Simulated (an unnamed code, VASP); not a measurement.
# PbS (Galena) in two plane-wave programs

One calculation is typed for both programs; each brings its own data sets and cutoff. How far apart do they land?

Program: the unnamed code. Level of theory: plane waves, with VASP 6.6.1 beside it; single point at PBEsol. Results are calculated unless marked as measured.

The database entry behind the starting cell differs from later determinations by our own check (about 0.1 % short), so it need not match the best structure at ambient conditions.

## 1. The structure

Symmetry: Fm-3m, No. 225, cubic system. The conventional cell has a = 5.931 Å, b = 5.931 Å, c = 5.931 Å, α = 90.00°, β = 90.00°, γ = 90.00°. Nearest to Pb lie 6 S at 2.97 Å. Nearest to S lie 6 Pb at 2.97 Å. Farther neighbours and most contacts between anions are not listed.

As a file:

```cif
data_structure
_symmetry_space_group_name_H-M 'Fm-3m'
_symmetry_Int_Tables_number 225
_cell_length_a 5.9315
_cell_length_b 5.9315
_cell_length_c 5.9315
_cell_angle_alpha 90.000
_cell_angle_beta 90.000
_cell_angle_gamma 90.000
_cell_volume 208.69
loop_
_atom_site_label
_atom_site_type_symbol
_atom_site_symmetry_multiplicity
_atom_site_Wyckoff_symbol
_atom_site_fract_x
_atom_site_fract_y
_atom_site_fract_z
_atom_site_occupancy
Pb1 Pb 4 a 0.00000 0.00000 0.00000 1
S1 S 4 b 0.50000 0.00000 0.00000 1
```

## 2. VASP: single point, PBEsol

A single point gives forces, pressure and levels at one fixed geometry, so differences don't come from the geometry; what else differs is listed under the comparison.

Lines of VASP's logs that name or quote its potential files are left out.

File INCAR:

```
SYSTEM = PbS
PREC = Accurate
ENCUT = 400
EDIFF = 1E-05
NELM = 100
ISMEAR = 0
SIGMA = 0.05
LREAL = .FALSE.
ALGO = Normal
GGA = PS
NBANDS = 16
LORBIT = 11
LWAVE = .FALSE.
LCHARG = .FALSE.
KPAR = 4
```

File POSCAR:

```
PbS
1.0
    0.0000000000      2.9657500000      2.9657500000
    2.9657500000      0.0000000000      2.9657500000
    2.9657500000      2.9657500000      0.0000000000
Pb S
1 1
Direct
    0.0000000000      0.0000000000      0.0000000000
    0.5000000000      0.5000000000      0.5000000000
```

File KPOINTS:

```
Automatic mesh
0
Gamma
6 6 6
0 0 0
```

PAW data sets: Pb_d and S (PBE family, release 64).

Run with:

```console
$ mpirun -np 4 vasp_std
```

Numbers of over 12 decimals in the logs are rounded to 6 here.

Log:

```text
[banner, memory and clock lines left out]
running    4 mpi-ranks, on    1 nodes
 distrk:  each k-point on    1 cores,    4 groups
 distr:  one band on    1 cores,    1 groups

 POSCAR found type information on POSCAR PbS
 POSCAR found :  2 types and       2 ions
|                                                                             |
|               ----> ADVICE to this user running VASP <----                  |
|                                                                             |
|     You enforced a specific xc type in the INCAR file but a different       |
|     [... a line on the potential file left out ...]
|     I HOPE YOU KNOW WHAT YOU ARE DOING!                                     |
|                                                                             |

 LDA part: xc-table for (Slater+PW92), standard interpolation
 POSCAR, INCAR and KPOINTS ok, starting setup
 FFT: planning ... GRIDC
 FFT: planning ... GRID_SOFT
 FFT: planning ... GRID
 WAVECAR not read
 entering main loop
       N       E                     dE             d eps       ncg     rms          rms(c)
DAV:   1     0.143382752554E+03    0.14338E+03   -0.84570E+03   512   0.110E+03
DAV:   2     0.105357298849E+01   -0.14233E+03   -0.13785E+03   552   0.304E+02
DAV:   3    -0.962579783763E+01   -0.10679E+02   -0.10483E+02   680   0.865E+01
DAV:   4    -0.984970230175E+01   -0.22390E+00   -0.22385E+00   608   0.151E+01
DAV:   5    -0.986010920507E+01   -0.10407E-01   -0.10407E-01   824   0.282E+00    0.433E+00
DAV:   6    -0.946095740206E+01    0.39915E+00   -0.12231E+00   800   0.806E+00    0.297E+00
DAV:   7    -0.945769151394E+01    0.32659E-02   -0.10637E-01   656   0.173E+00    0.162E+00
DAV:   8    -0.945749698556E+01    0.19453E-03   -0.11277E-02   616   0.112E+00    0.184E-01
DAV:   9    -0.945721907049E+01    0.27792E-03   -0.22438E-03   808   0.380E-01    0.736E-02
DAV:  10    -0.945729136313E+01   -0.72293E-04   -0.18111E-04   624   0.851E-02    0.329E-02
DAV:  11    -0.945729134054E+01    0.22592E-07   -0.14337E-05   616   0.412E-02
   1 F= -.94572913E+01 E0= -.94572906E+01  d E =-.152916E-05
```

From OUTCAR (step 2):

```text
ion  position               nearest neighbor table
   1  0.000  0.000  0.000-   2 2.97   2 2.97   2 2.97   2 2.97   2 2.97   2 2.97
   2  0.500  0.500  0.500-   1 2.97   1 2.97   1 2.97   1 2.97   1 2.97   1 2.97

  LATTYP: Found a face centered cubic cell.
 ALAT       =     5.9315000000

 Subroutine GETGRP returns: Found 48 space group operations
 (whereof 48 operations were pure point group operations)

The static configuration has the point symmetry O_h .

 Found     16 irreducible k-points:

   k-points           NKPTS =     16   k-points in BZ     NKDIM =     16   number of bands    NBANDS=     16

   dimension x,y,z NGX =    28 NGY =   28 NGZ =   28
   dimension x,y,z NGXF=    56 NGYF=   56 NGZF=   56

   ENCUT  =  400.0 eV  29.40 Ry    5.42 a.u.   6.84  6.84  6.84*2*pi/ulx,y,z

   NELECT =      20.0000    total number of electrons

 k-points in reciprocal lattice and weights: Automatic mesh
   0.00000000  0.00000000  0.00000000       0.005
   0.16666667  0.00000000  0.00000000       0.037
   0.33333333  0.00000000  0.00000000       0.037
   0.50000000  0.00000000  0.00000000       0.019
   0.16666667  0.16666667  0.00000000       0.028
   0.33333333  0.16666667  0.00000000       0.111
   0.50000000  0.16666667  0.00000000       0.111
  -0.33333333  0.16666667  0.00000000       0.111
  -0.16666667  0.16666667  0.00000000       0.056
[...]
-0.33333333  0.33333333  0.16666667       0.111
  -0.33333333  0.50000000  0.16666667       0.056

 average (electrostatic) potential at core
       1 -91.3416       2 -85.5670

 E-fermi :   5.8136

 k-point     1 :       0.0000    0.0000    0.0000
  band No.  band energies     occupation
    ...
      6      -7.9178      2.00000
      7      -0.3712      2.00000
      8       3.5154      2.00000
      9       3.5154      2.00000
     10       3.5154      2.00000
     11      10.8481      0.00000
     12      10.8481      0.00000
     13      10.8481      0.00000
     14      12.3315      0.00000
     15      12.3315      0.00000
    ...

 k-point     2 :       0.1667    0.0000    0.0000
  band No.  band energies     occupation
    ...
      6      -7.6809      2.00000
      7      -1.1232      2.00000
      8       3.5893      2.00000
      9       3.5893      2.00000
     10       4.0597      2.00000
     11       9.0225      0.00000
     12       9.6481      0.00000
     13       9.6481      0.00000
     14      12.2324      0.00000
     15      12.9436      0.00000
    ...

 k-point     3 :       0.3333    0.0000    0.0000
  band No.  band energies     occupation
    ...
      6      -7.0776      2.00000
      7      -2.4777      2.00000
      8       3.7816      2.00000
      9       3.7816      2.00000
     10       4.9324      2.00000
     11       7.0774      0.00000
     12       8.1822      0.00000
     13       8.1822      0.00000
     14      12.9094      0.00000
     15      14.3613      0.00000
    ...

  Total       -0.2889291     -0.2889291     -0.2889291      0.0000000     -0.0000000      0.0000000
  in kB       -8.8729543     -8.8729543     -8.8729543      0.0000000     -0.0000000      0.0000000
  external PRESSURE =      -8.8729543 kB  Pullay stress =       0.0000000 kB

  energy-cutoff  :      400.00
  volume of cell :       52.17
      direct lattice vectors                 reciprocal lattice vectors
     0.000000000  2.965750000  2.965750000    -0.168591419  0.168591419  0.168591419
     2.965750000  0.000000000  2.965750000     0.168591419 -0.168591419  0.168591419
     2.965750000  2.965750000  0.000000000     0.168591419  0.168591419 -0.168591419

 POSITION                                       TOTAL-FORCE (eV/Angst)
 -----------------------------------------------------------------------------------
      0.00000      0.00000      0.00000        -0.000000     -0.000000      0.000000
      2.96575      2.96575      2.96575         0.000000      0.000000     -0.000000
 -----------------------------------------------------------------------------------
    total drift:                                0.000000      0.000000      0.000000

  FREE ENERGIE OF THE ION-ELECTRON SYSTEM (eV)
  ---------------------------------------------------
  free  energy   TOTEN  =        -9.4572913405 eV

  energy  without entropy=       -9.4572898114  energy(sigma->0) =       -9.45729058

 total charge
# of ion       s       p       d       tot
------------------------------------------
    1        1.474   0.513   9.843  11.831
    2        1.346   2.307   0.000   3.653
--------------------------------------------------
tot          2.821   2.820   9.843  15.484

[... 3 further parts left out ...]
```

The run ends at a pressure of -0.89 GPa.

## 3. The unnamed code: single point, PBEsol

The unnamed code runs on its default PAW (the set named soft_2) files.

The same cell, functional, mesh and smearing now go to the unnamed code, which takes its cutoff from its data sets.

File input.yaml:

```yaml
crystal:
  lattice:
    - [0.0, 2.96575, 2.96575]
    - [2.96575, 0.0, 2.96575]
    - [2.96575, 2.96575, 0.0]
  atoms:
    - { symbol: Pb, position: [0.0, 0.0, 0.0] }
    - { symbol: S, position: [0.5, 0.5, 0.5] }
hamiltonian:
  xc: pbesol
  pseudopotentials: { kind: paw }
kpoints:
  mp_grid: { grid: [6, 6, 6] }
scf:
  occupations: { method: gaussian, width: 0.05 }
  n_extra_bands: 4
output:
  forces: true
  stress: true
  eigenvalues: true
  write_density: true
  write_potential: true
  elf: true
  volumetric_format: npy
```

Run with:

```console
$ dft run input.yaml --threads 2 --pin off --max-ram 4608MiB --backend cpu --events-out ev --progress --plain --runs-dir out
```

Log:

```text
scf.n_extra_bands = 4 over 10 filled bands (N_el = 20.0): the run solves 14 bands
Engine: dft, aarch64-unknown-linux-gnu
Pseudopotentials: kind: paw
Pseudopotential: Pb, paw, valence charge 14, recommended cutoff 420 eV (normal), Pb.paw
Pseudopotential: S, paw, valence charge 6, recommended cutoff 420 eV (normal), S.paw
Functional definition: PBEsol
  exchange = pbesol_x
  correlation = pbesol_c
Crystal: 2 atoms, lattice volume = 52.172 Å³
Basis set: ecut = 420 eV, 965 PW (Γ), exchange–correlation on 60×60×60 points (8 copies of the dense FFT grid, shifted against one another)
Bands: 14, of which v1, the nominal top of the filled ones, is band 10 counted from 1 (9 counted from 0)
Symmetry: 48 space group operations
Space group: Fm-3m (ITA 225), of the structure as read, at distance tolerance 3.7e-5 Å
k-points: 16 of 216
Non-local potential: Pb, projectors of the file, l = 0: 2, l = 1: 2, l = 2: 2, l = 3: 2
Non-local potential: S, projectors of the file, l = 0: 2, l = 1: 2, l = 2: 2
PAW form: soft (Blöchl's): semilocal exchange-correlation on the pseudo side does not see the compensation charge
PAW frozen core: Pb, regenerated for the run's functional, and the local potential with it (the file was generated under x = pbe(κ = 0.804, μ = 0.219515), c = pbe(β = 0.066725))
PAW frozen core: S, regenerated for the run's functional, and the local potential with it (the file was generated under x = pbe(κ = 0.804, μ = 0.219515), c = pbe(β = 0.066725))
PAW one-centre angular grid: Pb, 590 points (default); XC on 64 Gauss nodes
PAW one-centre angular grid: S, 110 points (default); XC on 64 Gauss nodes
Initial density: superposition of atomic densities (neutral atoms: chi_scale 0, normalization atom), corrected by the library's trained network
Initial wavefunctions: pseudopotential atomic-orbital guess
Functional: x = pbesol(κ = 0.804, μ = 0.123457), c = pbesol(β = 0.046)
SCF iter   1: F=—  HF=-12640.932430 eV  |F-HF|=—  |Δ(HF+E_count)|=         —  Δρ=4.25e-3  dr2=1.82e-2  ethr=1.77e-3  ⟨swp⟩=6.2  Hψ=1318  notcnv=0
preconditioner: auto → none  [insulator: Δε(μ)=0.191 eV  Ē_g=15.352 eV  σ=0.050 eV  W_gap=0.99  n_scr=14 (ndim 8)  ℏωp=23.0 eV  f_vac=0.000  D(μ)=0.02/eV (n_scr^D=0)  ε∞_Penn≈3.2]
SCF iter   2: F=—  HF=-12640.926545 eV  |F-HF|=—  |Δ(HF+E_count)|=   5.89e-3  Δρ=1.81e-3  dr2=3.38e-3  ethr=9.08e-5  ⟨swp⟩=1.7  Hψ=373  notcnv=0
SCF iter   3: F=—  HF=-12640.925672 eV  |F-HF|=—  |Δ(HF+E_count)|=   8.73e-4  Δρ=2.62e-4  dr2=4.28e-5  ethr=1.69e-5  ⟨swp⟩=2.0  Hψ=277  notcnv=0
SCF iter   4: F=—  HF=-12640.925676 eV  |F-HF|=—  |Δ(HF+E_count)|=   3.89e-6  Δρ=2.26e-4  dr2=2.94e-5  ethr=2.14e-7  ⟨swp⟩=2.0  Hψ=385  notcnv=0
SCF iter   5: F=—  HF=-12640.925661 eV  |F-HF|=—  |Δ(HF+E_count)|=   1.47e-5  Δρ=5.51e-5  dr2=1.74e-6  ethr=1.47e-7  ⟨swp⟩=2.0  Hψ=336  notcnv=0
SCF iter   6: F=-12640.925660 eV  HF=-12640.925660 eV  |F-HF|=8.01e-9  |Δ(HF+E_count)|=   9.07e-7  Δρ=5.04e-6  dr2=1.18e-8  ethr=5.00e-10  ⟨swp⟩=7.9  Hψ=1697  notcnv=0
SCF 1 converged in 6 iterations: F = -12640.925660 eV  dr2 = 1.18e-8
  greatest PAW one-centre occupation: 0.981 electrons in one spin orbital (limit 2), on the Pb atom at site 0 (counted from 0), in its partial waves of l = 2
SCF converged after 6 iterations
Free energy (F): -12640.925660 eV
Harris-Foulkes:  -12640.925660 eV  (|F-HF|=8.01e-9)
Internal energy: -12640.925658 eV  (E = F + TS)
E sigma→0 (E₀):  -12640.925659 eV
Entropy (-TS):   -0.000002 eV (-0.001 meV/atom)
Fermi energy:    8.439601 eV
--- Per-component energies (eV) ---
  E_band       = -57.389035
  E_kinetic    = 393.093840
  E_local      = -1222.640537  (includes V_loc(G=0)·N_el)
  E_nonlocal   = 380.787869
  E_hartree    = 473.929022
  E_xc         = -315.455278
  E_vxc        = -220.315385  (∫ρ·V_xc dr)
  E_paw        = -10837.408287  (= ΣΔE_a)
  E_vpaw       = -336.177129  (= ΣTr[D̂ρ^β])
  E_aug_tail   = 0.000050  (compensation charges beyond the density's cutoff)
  E_ewald      = -1513.356403
  E_core_change = 0.124066  (= ΣΔE_core)
  E_smearing   = -0.000002  (= −TS)
  E_closure    = -0.000000  (closes the sum)
  Σ components = -12640.925660   (vs F -12640.925660, Δ=0.00e0)
--- Forces (eV/Å), atoms counted from 1 ---
  atom   1  Pb    -0.00000000     0.00000000     0.00000000
  atom   2  S      0.00000000    -0.00000000     0.00000000
  max |Σ_I F_I| component: 7.95e-30 eV/Å
--- Stress (GPa, compression-positive) ---
       -0.876340       0.000000       0.000000
        0.000000      -0.876340      -0.000000
       -0.000000       0.000000      -0.876340
  P = ⅓ Tr σ = -0.8763 GPa (-8.763 kbar)
--- Band table (eV; the first three rows and the last of 16) ---
  k-point 0: bands = [... 6 lower, 2.2624, 6.1382, 6.1382, 6.1382, 13.4772, 13.4772, 13.4772, 14.9165]
  k-point 1: bands = [... 6 lower, 1.5098, 6.2121, 6.2121, 6.6840, 11.6466, 12.2688, 12.2688, 14.8394]
  k-point 2: bands = [... 6 lower, 0.1561, 6.4042, 6.4042, 7.5584, 9.7024, 10.8021, 10.8021, 15.5204]
  k-point 15: bands = [... 6 lower, 0.4921, 3.4279, 4.3030, 6.4993, 11.4177, 12.4650, 13.3483, 15.1084]
```

Wall time 1 s (2 threads of Arm Neoverse V2, shared host); peak memory 0.29 GiB.

The column dr2 measures how far the density is from self-consistency, as an energy; F and HF (Harris–Foulkes) agree once it is small.

The run ends at a pressure of -0.88 GPa.

## 4. Comparison

Known differences besides the potentials themselves: the cutoff is 420 eV in the unnamed code and 400 eV in VASP; the unnamed code makes its cores anew for this functional, VASP keeps those of its PBE data sets; VASP leaves aspherical gradient terms in its spheres out (LASPH is not set), the unnamed code keeps them. Total energies have different zeros and are not compared.

Both answers:

| quantity | unnamed code | VASP | difference |
| --- | --- | --- | --- |
| pressure (GPa) | -0.88 | -0.89 | +0.01 |
| gap on the k mesh (eV) | 0.250 | 0.255 | -0.005 |

A gap on the mesh is an upper bound, since the band edges may lie between its points; neither run holds spin-orbit coupling, which can move the band edges of a compound of Pb. The unnamed code's pressure holds a Pulay correction of 0.01 GPa; VASP's holds none.

## 5. Outcome

```yaml
difference_in_gap_on_the_k_mesh_single_point_pbesol: -0.0054 eV
```

**Reading.** The difference in gap on the k mesh is -0.0054 eV (single point, PBEsol), within the 0.08 eV picked in this series as the mark of a large difference. How closely two codes agree says nothing of how well the functional describes the real material.

[Lines on the potential files, build, host, timing and source positions are cut from VASP's logs without a mark.]

[Logs are printed without paths, hosts, clocks, repeated set-up lines and the standing remarks that a program may print on its own settings, such as how far it seeks lower states.]

[Hosts, paths, dates, database ids (printed as entryN), source tags and the programs' standing remarks are cut or masked in the printed files.]
